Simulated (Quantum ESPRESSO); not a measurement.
Tl$_{2}$SnCl$_{6}$, space group I4/mmm (No. 139):

```yaml
crystal:
  lattice:
    - [0.00000, 5.05898, 4.90872]
    - [5.05898, 0.00000, 4.90872]
    - [5.05898, 5.05898, 0.00000]
  atoms:
    - { symbol: Tl, position: [0.75000, 0.75000, 0.75000] }
    - { symbol: Tl, position: [0.25000, 0.25000, 0.25000] }
    - { symbol: Sn, position: [0.00000, 0.00000, 0.00000] }
    - { symbol: Cl, position: [0.75044, 0.75044, 0.24956] }
    - { symbol: Cl, position: [0.24956, 0.24956, 0.75044] }
    - { symbol: Cl, position: [0.24348, 0.75652, 0.75652] }
    - { symbol: Cl, position: [0.75652, 0.24348, 0.24348] }
    - { symbol: Cl, position: [0.75652, 0.24348, 0.75652] }
    - { symbol: Cl, position: [0.24348, 0.75652, 0.24348] }
```
The cell was made here from a computed Materials Project entry: strained by -2 % along the cube axis and by +1 % across it, atoms relaxed (PBE without dispersion, pw.x of a modified build of Quantum ESPRESSO, symmetry kept). The parent is Tl2SnCl6 in Fm-3m; whether this form has been observed was not checked. Stability against distortions was not tested.

```csv
site,Wyckoff letter,site symmetry
Tl,d,-4m2
Sn,a,4/mmm
Cl1,e,4mm
Cl2,h,m2m
```

Cores are frozen. Against all-electron runs on small test molecules, this scheme's |Vzz| missed by −3 to −9 % on Cl. Tl, Sn had no test against all-electron runs. Spin–orbit coupling is left out, a limit on Tl, Sn.

Problem. Where does symmetry force the field gradient to vanish or to be axial, and what does a PBE PAW density (pw.x of Quantum ESPRESSO, JTH datasets) with the all-electron reconstruction of Petrilli and co-workers give?

Solution. 
| site | by symmetry | Vzz (a.u.) | η_Q |
|---|---|---|---|
| Tl | axial, η = 0 (an axis of order 3 or more) | -0.033 | 0.00 |
| Sn | axial, η = 0 (an axis of order 3 or more) | -0.122 | 0.00 |
| Cl1 | axial, η = 0 (an axis of order 3 or more) | 1.638 | 0.00 |
| Cl2 | η is free | 1.549 | 0.04 |
